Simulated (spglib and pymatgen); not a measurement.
Space group P2₁3 (No. 198); a = 6.513 Å, b = 6.513 Å, c = 6.513 Å, α = 90.00°, β = 90.00°, γ = 90.00°

```csv
atom,site,symmetry,x,y,z
Sr,4a,.3.,0.1318,0.1318,0.1318
Si,4a,.3.,0.8413,0.8413,0.8413
Pt,4a,.3.,0.4117,0.4117,0.4117
```

Q: Describe the stacking of atomic layers parallel to (001) and the surface mesh of an ideal cut.

A: Surface mesh 6.513 Å × 6.513 Å, angle 90.0°, area 42.42 Å². The stacking repeats (up to a lateral shift) every 6.513 Å. Layers (atoms within 0.1 Å grouped), per mesh:

| layer | height (Å) | atoms | gap to next (Å) |
|---|---|---|---|
| 1 | 0.00 | Si | 0.18 |
| 2 | 0.18 | Sr | 0.28 |
| 3 | 0.46 | Pt | 1.15 |
| 4 | 1.61 | Pt | 0.28 |
| 5 | 1.89 | Sr | 0.18 |
| 6 | 2.07 | Si | 1.19 |
| 7 | 3.26 | Si | 0.18 |
| 8 | 3.43 | Sr | 0.28 |
| 9 | 3.71 | Pt | 1.15 |
| 10 | 4.87 | Pt | 0.28 |
| 11 | 5.15 | Sr | 0.18 |
| 12 | 5.32 | Si | 1.19 |

Structure: Materials Project mp-971914, relaxed with DFT. By spglib and pymatgen, symprec 0.01 Å.
